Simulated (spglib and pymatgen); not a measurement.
Space group Fd-3m, origin choice 1 (No. 227); a = b = c = 10.516 Å, α = β = γ = 90.00°

| atom | site | symmetry | x | y | z |
|---|---|---|---|---|---|
| Ni | 16d | .-3m | 0.6250 | 0.6250 | 0.6250 |
| Hg | 16c | .-3m | 0.1250 | 0.1250 | 0.1250 |
| O | 8a | -43m | 0.0000 | 0.0000 | 0.0000 |
| F | 48f | 2.mm | 0.0000 | 0.0000 | 0.3021 |

Problem. Compute the powder pattern for Cu Kα radiation (λ = 1.54184 Å).

Solution. Simulated powder pattern, Cu Kα, λ = 1.54184 Å (kinematic, ideal powder, no thermal factors, no anomalous dispersion; the 30 strongest lines at most, above 1 %, up to 2θ = 90°):

| 2θ (°) | I/Imax (%) | hkl |
|---|---|---|
| 14.59 | 24 | (111) |
| 28.14 | 16 | (311) |
| 29.42 | 100 | (222) |
| 34.10 | 33 | (400) |
| 37.27 | 19 | (331) |
| 44.78 | 10 | (511)+(333) |
| 49.00 | 47 | (440) |
| 51.41 | 8.5 | (531) |
| 57.47 | 2.1 | (533) |
| 58.19 | 44 | (622) |
| 61.05 | 11 | (444) |
| 63.14 | 4.1 | (711)+(551) |
| 68.54 | 4.6 | (553)+(731) |
| 71.82 | 6.9 | (800) |
| 73.75 | 3.2 | (733) |
| 78.82 | 3.8 | (751)+(555) |
| 79.45 | 18 | (662) |
| 81.95 | 15 | (840) |
| 83.81 | 4.2 | (753)+(911) |
| 88.75 | 1.8 | (931) |

The structure is the DFT-relaxed one (GGA, GGA+U or r2SCAN) of Materials Project entry mp-504704. (spglib and pymatgen; tolerance 0.01 Å.)
